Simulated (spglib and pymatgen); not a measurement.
Space group Cmcm (No. 63); a = 4.5909 Å, b = 16.9954 Å, c = 9.2541 Å, α = β = γ = 90.00°

```csv
atom,site,symmetry,x,y,z
La,4c,m2m,0.0000,0.2079,0.7500
La,4a,2/m..,0.0000,0.0000,0.0000
Zn,8f,m..,0.0000,0.1858,0.1075
Zn,8f,m..,0.0000,0.3419,0.0119
Zn,4c,m2m,0.0000,0.6058,0.2500
Pb,4c,m2m,0.0000,0.4443,0.2500
```

**Question.** Expand the sites to the full conventional cell.

**Answer.** 32 atoms, in fractional coordinates:

```json
[
 {"atom": "La", "x": "0.0000", "y": "0.2079", "z": "0.7500"},
 {"atom": "La", "x": "0.0000", "y": "0.7921", "z": "0.2500"},
 {"atom": "La", "x": "0.5000", "y": "0.2921", "z": "0.2500"},
 {"atom": "La", "x": "0.5000", "y": "0.7079", "z": "0.7500"},
 {"atom": "La", "x": "0.0000", "y": "0.0000", "z": "0.0000"},
 {"atom": "La", "x": "0.0000", "y": "0.0000", "z": "0.5000"},
 {"atom": "La", "x": "0.5000", "y": "0.5000", "z": "0.0000"},
 {"atom": "La", "x": "0.5000", "y": "0.5000", "z": "0.5000"},
 {"atom": "Zn", "x": "0.0000", "y": "0.1858", "z": "0.1075"},
 {"atom": "Zn", "x": "0.0000", "y": "0.1858", "z": "0.3925"},
 {"atom": "Zn", "x": "0.0000", "y": "0.8142", "z": "0.6075"},
 {"atom": "Zn", "x": "0.0000", "y": "0.8142", "z": "0.8925"},
 {"atom": "Zn", "x": "0.5000", "y": "0.3142", "z": "0.6075"},
 {"atom": "Zn", "x": "0.5000", "y": "0.3142", "z": "0.8925"},
 {"atom": "Zn", "x": "0.5000", "y": "0.6858", "z": "0.1075"},
 {"atom": "Zn", "x": "0.5000", "y": "0.6858", "z": "0.3925"},
 {"atom": "Zn", "x": "0.0000", "y": "0.3419", "z": "0.0119"},
 {"atom": "Zn", "x": "0.0000", "y": "0.3419", "z": "0.4881"},
 {"atom": "Zn", "x": "0.0000", "y": "0.6581", "z": "0.5119"},
 {"atom": "Zn", "x": "0.0000", "y": "0.6581", "z": "0.9881"},
 {"atom": "Zn", "x": "0.5000", "y": "0.1581", "z": "0.5119"},
 {"atom": "Zn", "x": "0.5000", "y": "0.1581", "z": "0.9881"},
 {"atom": "Zn", "x": "0.5000", "y": "0.8419", "z": "0.0119"},
 {"atom": "Zn", "x": "0.5000", "y": "0.8419", "z": "0.4881"},
 {"atom": "Zn", "x": "0.0000", "y": "0.3942", "z": "0.7500"},
 {"atom": "Zn", "x": "0.0000", "y": "0.6058", "z": "0.2500"},
 {"atom": "Zn", "x": "0.5000", "y": "0.1058", "z": "0.2500"},
 {"atom": "Zn", "x": "0.5000", "y": "0.8942", "z": "0.7500"},
 {"atom": "Pb", "x": "0.0000", "y": "0.4443", "z": "0.2500"},
 {"atom": "Pb", "x": "0.0000", "y": "0.5557", "z": "0.7500"},
 {"atom": "Pb", "x": "0.5000", "y": "0.0557", "z": "0.7500"},
 {"atom": "Pb", "x": "0.5000", "y": "0.9443", "z": "0.2500"}
]
```

Structure: Materials Project mp-1105849, relaxed with DFT. (spglib and pymatgen; tolerance 0.01 Å.)
